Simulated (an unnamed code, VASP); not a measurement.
# Cross-check of Ti2CO (TiC-TiO rocksalt ordered along 001) between VASP and the unnamed code, part 2 of 2

Aim: how closely do two programs agree when they are given the same cell, functional and k mesh? The cell is generated by rule, not measured, and may not be a known phase. The cell is taken from a series of runs on this material, whose earlier steps may have relaxed, scaled, displaced or heated it; both programs get it as it stands.

VASP 6.6.1 and the unnamed code.

So far: Set-up; VASP: relaxation of cell and atoms, PBE, pair 1; the unnamed code: relaxation of cell and atoms, PBE, pair 1.

The structure was built from a prototype and need not be the compound's stable phase.

### Step 4. Differences

Known differences besides the potentials themselves: the cutoff is 420 eV in the unnamed code and 600 eV in VASP; the unnamed code adds a Pulay correction to the stress that steers its cell, VASP none. Total energies have different zeros and are not compared.

Compared:

```csv
quantity,unnamed code,VASP,difference
volume (Å³),39.79,39.84,-0.11 %
"edge a after relaxation, in the typed setting (Å)",3.042,3.044,-0.04 %
"edge c after relaxation, in the typed setting (Å)",4.299,4.300,-0.03 %
```

### Step 5. VASP: relaxation of cell and atoms, PBE, pair 2

The relaxed volume is the usual yardstick between codes: in a stiff, nearly cubic crystal its relative difference is about their pressure difference at one cell divided by the bulk modulus.

Input file INCAR:

```
SYSTEM = Ti2CO
PREC = Accurate
ENCUT = 600
EDIFF = 1E-07
NELM = 120
ISMEAR = 1
SIGMA = 0.2
LREAL = .FALSE.
ALGO = Normal
GGA = PE
NBANDS = 23
LASPH = .TRUE.
LORBIT = 11
LWAVE = .FALSE.
LCHARG = .FALSE.
ISIF = 3
IBRION = 2
NSW = 80
EDIFFG = -0.005
GGA_COMPAT = .FALSE.
NELMIN = 4
KPAR = 2
```

Input file POSCAR:

```
Ti2CO
1.0
    2.1513400000      2.1513400000      0.0000000000
   -2.1513400000      2.1513400000      0.0000000000
    0.0000000000      0.0000000000      4.2991170000
Ti C O
2 1 1
Direct
    0.0000000000      0.0000000000      0.0000000000
    0.5000000000      0.5000000000      0.4999998837
    0.5000000000      0.5000000000      0.0000000000
    0.0000000000      0.0000000000      0.4999998837
```

Input file KPOINTS:

```
Automatic mesh
0
Gamma
10 10 6
0 0 0
```

The projector-augmented-wave data sets are Ti_sv, C and O (PBE family, release 64).

Run with:

```sh
$ mpirun -np 2 vasp_std
```

Numbers of over 12 decimals in the logs are rounded to 6 here.

The log of the run:

```text
[... set-up lines as in an earlier step ...]
 entering main loop
       N       E                     dE             d eps       ncg     rms          rms(c)
DAV:   1     0.426199582262E+03    0.42620E+03   -0.19104E+04  3872   0.202E+03
DAV:   2     0.105495432863E+02   -0.41565E+03   -0.40086E+03  4018   0.546E+02
DAV:   3    -0.435938243838E+02   -0.54143E+02   -0.53161E+02  6217   0.174E+02
DAV:   4    -0.463561015250E+02   -0.27623E+01   -0.27278E+01  5291   0.364E+01
[...]
DAV:  15    -0.365696604319E+02    0.23511E-07   -0.56431E-06  5299   0.132E-02    0.484E-03
DAV:  16    -0.365696600042E+02    0.42777E-06   -0.36401E-06  4335   0.946E-03    0.121E-03
DAV:  17    -0.365696599527E+02    0.51497E-07   -0.26754E-07  3826   0.416E-03
   1 F= -.36569660E+02 E0= -.36569505E+02  d E =-.365697E+02
[...]
2 F= -.36569932E+02 E0= -.36569793E+02  d E =-.272207E-03
[...]
3 F= -.36570013E+02 E0= -.36569870E+02  d E =-.353381E-03
[...]
4 F= -.36570018E+02 E0= -.36569881E+02  d E =-.453428E-05
[...]
5 F= -.36570027E+02 E0= -.36569887E+02  d E =-.137047E-04
[...]
reached required accuracy - stopping structural energy minimisation
```

From OUTCAR (step 5):

```text
  Total        0.0074549      0.0074549      0.0056549      0.0000000     -0.0000000      0.0000000
  in kB        0.2997739      0.2997739      0.2273950      0.0000000     -0.0000000      0.0000000
  external PRESSURE =       0.2756476 kB  Pullay stress =       0.0000000 kB

 POSITION                                       TOTAL-FORCE (eV/Angst)
 -----------------------------------------------------------------------------------
     -0.00000      0.00000      0.00000        -0.000000     -0.000000      0.000000
     -0.00000      2.15008      2.15470        -0.000000     -0.000000      0.000000
     -0.00000      2.15008      4.30939         0.000000      0.000000      0.000000
     -0.00000     -0.00000      2.15470        -0.000000     -0.000000      0.000000
 -----------------------------------------------------------------------------------
    total drift:                                0.000000      0.000000      0.001440

  FREE ENERGIE OF THE ION-ELECTRON SYSTEM (eV)
  ---------------------------------------------------
  free  energy   TOTEN  =       -36.5700270388 eV

  energy  without entropy=      -36.5696079344  energy(sigma->0) =      -36.56988734

[... 1 part as in an earlier step ...]

[... 3 further parts left out ...]
[key lines of the parts left out:]
E-fermi :  10.8649
```

### Step 6. The unnamed code: relaxation of cell and atoms, PBE, pair 2

The same cell, functional, mesh and smearing now go to the unnamed code, which takes its cutoff from its data sets.

The cell is taken from a series of runs on this material, whose earlier steps may have relaxed, scaled, displaced or heated it; both programs get it as it stands.

Input file input.yaml:

```yaml
crystal:
  lattice:
    - [2.1513404923, 2.1513404923, 0.0]
    - [-2.1513404923, 2.1513404923, 0.0]
    - [0.0, 0.0, 4.2991168457]
  atoms:
    - { symbol: Ti, position: [0.0, 0.0, 0.0] }
    - { symbol: C, position: [0.5, 0.5, 0.0] }
    - { symbol: Ti, position: [0.5, 0.5, 0.5] }
    - { symbol: O, position: [0.0, 0.0, 0.5] }
kpoints:
  mp_grid: { grid: [10, 10, 6] }
hamiltonian:
  xc: pbe
scf:
  occupations: { method: methfessel_paxton, width: 0.2 }
output:
  forces: true
  stress: true
  eigenvalues: true
relax:
  adjacent_minimum: "off"
  f_tol: 0.001
  max_steps: 60
  cell: { stress_tol: 0.01 }
```

Run with:

```sh
$ dft run input.yaml --threads 4 --pin off --max-ram 16384MiB --backend cpu --events-out ev --progress --plain --runs-dir out
```

The log of the run:

```text
[...]
Crystal: 4 atoms, lattice volume = 39.795 Å³
Basis set: ecut = 420 eV, 775 PW (Γ), exchange–correlation on 48×48×60 points (8 copies of the dense FFT grid, shifted against one another)
Bands: 21, of which v1, the nominal top of the filled ones, is band 17 counted from 1 (16 counted from 0)
Symmetry: 16 space group operations
[...]
k-points: 84 of 600
[...]
--- Relaxed structure (4 steps of the walk, 4 accepted, 1 SCFs on fresh bases) ---
[...]
cell:  # Å, volume = 39.7978 Å³
    - [2.149256, 2.149256, 0.0]
    - [-2.149256, 2.149256, 0.0]
    - [0.0, 0.0, 4.307767]
  atoms:
    - { symbol: Ti, position: [0, 0, 0.0] }
    - { symbol: C, position: [0.5, 0.5, 0.0] }
    - { symbol: Ti, position: [0.5, 0.5, 0.500000] }
    - { symbol: O, position: [0, 0, 0.500000] }
[key lines of the parts left out:]
SCF converged after 6 iterations
Free energy (F): -5821.943684 eV
Fermi energy:    16.340442 eV
P = ⅓ Tr σ = -0.0049 GPa (-0.049 kbar)
```

Run time: 5.9 s. Hardware: 4 threads of Arm Neoverse V1, shared host; peak memory 0.4 GiB.

### Step 7. Differences

The two programs side by side:

```csv
quantity,unnamed code,VASP,difference
volume (Å³),39.80,39.84,-0.11 %
"edge a after relaxation, in the typed setting (Å)",3.039,3.041,-0.04 %
"edge c after relaxation, in the typed setting (Å)",4.308,4.309,-0.04 %
```

### Step 8. Results

```json
{
 "difference in volume (relaxation of cell and atoms, PBE, pair 1)": "-0.11 %",
 "difference in volume (relaxation of cell and atoms, PBE, pair 2)": "-0.11 %"
}
```

What this shows: The difference in volume is -0.11 % (relaxation of cell and atoms, PBE, pair 2), within the 1.2 % picked in this series as the mark of a large difference, as far as the stopping tolerances let one tell. 1 further pair of this series is not shown here. How closely two codes agree says nothing of how well the functional describes the real material.

[Lines on the potential files, build, host, timing and source positions are cut from VASP's logs without a mark.]

[Logs are printed without paths, hosts, clocks, repeated set-up lines and the standing remarks that a program may print on its own settings, such as how far it seeks lower states.]

[Hosts, paths, dates, database ids (printed as entryN), source tags and the programs' standing remarks are cut or masked in the printed files.]

[VASP runs that did not converge can be left out without a line of their own.]
